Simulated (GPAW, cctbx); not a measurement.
## BaSr3O4: the scripts behind a bonding study

Short scripts, each with its output. The cell is our own: ordered rocksalt alloy in the eight-atom cube, 1 of 4 Sr sites given to Ba.

**1. Build the all-electron density and subtract free atoms**

```text
cell
1.0
     5.322238810    0.000000000    0.000000000
     0.000000000    5.322238810    0.000000000
     0.000000000    0.000000000    5.322238810
Ba Sr O
1 3 4
Direct
0.000000000 0.000000000 0.000000000
0.000000000 0.500000000 0.500000000
0.500000000 0.000000000 0.500000000
0.500000000 0.500000000 0.000000000
0.500000000 0.000000000 0.000000000
0.500000000 0.500000000 0.500000000
0.000000000 0.000000000 0.500000000
0.000000000 0.500000000 0.000000000
```

```python
import numpy as np
from ase.io import read
from ase.units import Bohr
from gpaw import GPAW, PW, FermiDirac
from gpaw.calculator import GPAW as OldGPAW
from gpaw.mpi import serial_comm, world
from scipy.special import erfc
from scipy.spatial import cKDTree

atoms = read("cell.vasp")
atoms.calc = GPAW(mode=PW(600), xc="PBE", kpts={"size": (4, 4, 4), "gamma": True},
                 occupations=FermiDirac(0.02), maxiter=160, symmetry={"tolerance": 1e-5}, txt="scf.txt")
atoms.get_potential_energy()
rho = atoms.calc.get_all_electron_density(gridrefinement=2)
moments = atoms.get_magnetic_moments() if atoms.calc.get_number_of_spins() == 2 else np.zeros(len(atoms))
total = atoms.get_magnetic_moment() if moments.any() else 0.0
if world.rank == 0:
    free = OldGPAW(mode=PW(600), xc="PBE", txt=None, communicator=serial_comm)
    neutral = atoms.copy()
    neutral.set_initial_magnetic_moments(None)
    free.initialize(neutral)
    free.set_positions(neutral)
    drho = rho - free.get_all_electron_density(gridrefinement=2)
    # GPAW starts from confined atoms: exchange their smooth part for that of the datasets' free atoms
    h = np.stack(np.meshgrid(*[np.fft.fftfreq(n, 1 / n) for n in drho.shape], indexing="ij"), -1)
    gabs = np.linalg.norm(h @ atoms.cell.reciprocal(), axis=-1)
    tails = np.fft.fftn(free.get_pseudo_density(gridrefinement=2))
    g, form, v0 = np.linspace(0, gabs.max(), 1500), {}, 0
    for e in set(atoms.symbols):
        idx = atoms.symbols.search(e)
        d = free.setups[idx[0]].data
        r, w = d.rgd.r_g * Bohr, d.rgd.r_g**2 * d.rgd.dr_g
        j0 = np.sinc(2 * g[:, None] * r)
        smooth = sum(f * p**2 for f, p in zip(d.f_j, d.phit_jg)) + np.sqrt(4 * np.pi) * d.nct_g
        full = sum(f * p**2 for f, p in zip(d.f_j, d.phi_jg)) + np.sqrt(4 * np.pi) * d.nc_g
        phase = sum(np.exp(-2j * np.pi * h @ s) for s in atoms.get_scaled_positions()[idx])
        tails -= np.interp(gabs, g, j0 @ (smooth * w)) * phase * drho.size / atoms.get_volume()
        form[e] = j0 @ (full * w)
        v0 += 2 * np.pi / 3 * 14.3996 * (full * w * r**2).sum() * len(idx)  # V A^3
    tails *= 0.5 * erfc((gabs - 1.8) / 0.25)  # the tails differ at long wavelengths alone
    drho += np.fft.ifftn(tails).real  # crystal minus superposed spherical free atoms
    np.save("drho.npy", drho)
    dv = atoms.get_volume() / drho.size
    print("grid", drho.shape, " electrons %.3f" % (rho.sum() * dv), " moved by bonding %.3f e" % (abs(drho).sum() * dv / 2))
    pts = np.indices(drho.shape).reshape(3, -1).T / drho.shape @ atoms.cell
    shifts = (np.indices((3, 3, 3)).reshape(3, -1).T - 1) @ atoms.cell
    images = (atoms.positions[None] + shifts[:, None]).reshape(-1, 3)
    dist, idx = cKDTree(images).query(pts, k=4)
    out = drho.ravel()[dist[:, 0] > 0.5]
    print("deformation density beyond 0.5 A of the nuclei: max %.3f, min %.3f e/A^3" % (out.max(), out.min()))
    tie = dist < dist[:, :1] + 1e-4
    q = -np.bincount((idx % len(atoms))[tie], (drho.ravel()[:, None] / tie.sum(1, keepdims=True) * tie)[tie], len(atoms)) * dv
    print("atom        x       y       z   Voronoi charge  moment")
    for a, s, c, m in zip(atoms, atoms.get_scaled_positions(), q, moments):
        print("%-2s%-3d %7.4f %7.4f %7.4f %10.3f %10.2f" % (a.symbol, a.index + 1, *s, c, m))
    np.savez("free.npz", g=g, **form)
    print("mean inner potential of superposed free atoms %.3f V" % (v0 / atoms.get_volume()))
    print("total magnetic moment %.3f muB" % total)
```

```console
$ OMP_NUM_THREADS=1 mpirun -n 4 gpaw python run.py > gpaw.log
```

```text
grid (64, 64, 64)  electrons 202.000  moved by bonding 2.432 e
deformation density beyond 0.5 A of the nuclei: max 0.180, min -0.047 e/A^3
atom        x       y       z   Voronoi charge  moment
Ba1    0.0000  0.0000  0.0000      0.224       0.00
Sr2    0.0000  0.5000  0.5000      0.401       0.00
Sr3    0.5000  0.0000  0.5000      0.401       0.00
Sr4    0.5000  0.5000  0.0000      0.401       0.00
O 5    0.5000  0.0000  0.0000     -0.365       0.00
O 6    0.5000  0.5000  0.5000     -0.332       0.00
O 7    0.0000  0.0000  0.5000     -0.365       0.00
O 8    0.0000  0.5000  0.0000     -0.365       0.00
mean inner potential of superposed free atoms 19.760 V
total magnetic moment 0.000 muB
```

Time: 15 s on 4 cores of AMD EPYC 7B13 (Zen 3) (shared host), peak memory 0.97 GiB.

**2. Fourier-transform the difference**

```python
from cctbx import adptbx, crystal, miller, xray
from cctbx.eltbx import tiny_pse
import numpy as np

cs = crystal.symmetry(unit_cell=(5.3222, 5.3222, 5.3222, 90, 90, 90), space_group_symbol='Hall: -P 4 2 3')  # Pm-3m
atoms = [  # label, site, U (iso, or U11 U22 U33 U12 U13 U23 in A^2), occupancy
    ("Ba1", (0, 0, 0), 0.0000, 1),
    ("Sr1", (0, 0.5, 0.5), 0.0000, 1),
    ("O1", (0.5, 0, 0), 0.0000, 1),
    ("O2", (0.5, 0.5, 0.5), 0.0000, 1),
]
xs = xray.structure(crystal_symmetry=cs)
for label, site, u, occ in atoms:
    u = adptbx.u_cif_as_u_star(cs.unit_cell(), u) if isinstance(u, tuple) else u
    xs.add_scatterer(xray.scatterer(label, site=site, u=u, occupancy=occ))
xs.scattering_type_registry(table="wk1995")
drho = np.load("drho.npy")
T = np.array([[1, 0, 0], [0, 1, 0], [0, 0, 1]])  # conventional axes in terms of the primitive ones
dF = np.fft.ifftn(drho) * 150.75894  # electrons a conventional cell, indexed by primitive hkl
ms = miller.build_set(cs, anomalous_flag=False, d_min=0.9).sort("resolution")
iam = ms.structure_factors_from_scatterers(xs, algorithm="direct").f_calc()
p1 = xs.expand_to_p1()
z = np.array([tiny_pse.table(sc.scattering_type).atomic_number() for sc in p1.scatterers()])
x = np.array(p1.sites_frac())
free = np.load("free.npz")
print("static structure factors of the conventional cell: F in electrons, V (Mott-Bethe) in volts")
print("   h  k  l      d  |F| table  |F| free   |F| DFT   change   |V| free  |V| DFT  change %")
for h, d, table in list(zip(ms.indices(), ms.d_spacings().data(), iam.data()))[:26]:
    df = dF[tuple(np.rint(np.linalg.solve(T, h)).astype(int))]
    phase = np.exp(2j * np.pi * x @ h)
    f = sum(np.interp(1 / d, free["g"], free[sc.scattering_type]) * p for sc, p in zip(p1.scatterers(), phase))
    fz = (z * phase).sum()
    c = 14.3996 * d * d / (np.pi * cs.unit_cell().volume())
    v0, v1 = abs(fz - f) * c, abs(fz - f - df) * c
    print("%4d%3d%3d %7.4f %9.3f %9.3f %9.3f %8.3f %9.3f %8.3f %8s" % (h + (d, abs(table), abs(f), abs(f + df), abs(f + df) - abs(f), v0, v1, "%.1f" % (100 * (v1 / v0 - 1)) if v0 > 0.02 else "-")))
```

```console
$ python run.py
```

```text
static structure factors of the conventional cell: F in electrons, V (Mott-Bethe) in volts
   h  k  l      d  |F| table  |F| free   |F| DFT   change   |V| free  |V| DFT  change %
   0  1  0  5.3222    16.773    16.787    16.936    0.150     1.045    0.916    -12.3
   0  1  1  3.7634    16.038    16.023    16.080    0.058     0.851    0.827     -2.9
   1  1  1  3.0728   116.809   117.004   115.571   -1.433     6.027    6.439      6.8
   0  2  0  2.6611   160.255   160.073   161.921    1.848     9.027    8.629     -4.4
   0  2  1  2.3802    14.370    14.405    14.371   -0.034     0.619    0.625      1.0
   1  2  1  2.1728    13.955    13.998    13.937   -0.061     0.574    0.583      1.5
   0  2  2  1.8817   140.475   140.409   140.630    0.220     6.630    6.607     -0.4
   1  2  2  1.7741    13.010    13.042    13.019   -0.023     0.474    0.477      0.5
   0  3  0  1.7741    13.010    13.042    13.017   -0.025     0.474    0.477      0.5
   0  3  1  1.6830    12.764    12.787    12.756   -0.031     0.449    0.452      0.6
   1  3  1  1.6047    98.533    98.618    98.575   -0.044     3.083    3.087      0.1
   2  2  2  1.5364   127.139   127.166   126.980   -0.186     5.371    5.384      0.2
   0  3  2  1.4761    12.147    12.148    12.171    0.023     0.388    0.386     -0.4
   1  3  2  1.4224    11.969    11.964    11.971    0.006     0.371    0.371     -0.1
   0  4  0  1.3305   117.520   117.562   117.357   -0.205     4.545    4.556      0.2
   2  3  2  1.2908    11.487    11.474    11.517    0.043     0.331    0.328     -0.7
   0  4  1  1.2908    11.487    11.474    11.452   -0.022     0.331    0.332      0.3
   0  3  3  1.2545    11.339    11.326    11.365    0.039     0.319    0.317     -0.6
   1  4  1  1.2545    11.339    11.326    11.287   -0.038     0.319    0.321      0.6
   1  3  3  1.2210    88.435    88.390    88.414    0.023     2.249    2.248     -0.0
   0  4  2  1.1901   110.176   110.196   110.016   -0.180     3.953    3.961      0.2
   1  4  2  1.1614    10.921    10.915    10.917    0.002     0.291    0.290     -0.0
   2  3  3  1.1347    10.789    10.787    10.829    0.042     0.282    0.281     -0.6
   2  4  2  1.0864   104.292   104.281   104.152   -0.129     3.507    3.511      0.1
   0  4  3  1.0644    10.414    10.427    10.456    0.029     0.261    0.260     -0.4
   0  5  0  1.0644    10.414    10.427    10.484    0.057     0.261    0.259     -0.7
```

Time: 0.32 s on 1 core of AMD EPYC 7B13 (Zen 3) (shared host), peak memory 0.08 GiB.

[Outputs are excerpts: Python notices, other lines and further rows are left out; steps that failed or that the build refused (PBEsol, TPSS) are not shown.]

[Logs are printed without paths, hosts, clocks, repeated set-up lines and the standing remarks that a program may print on its own settings, such as how far it seeks lower states.]
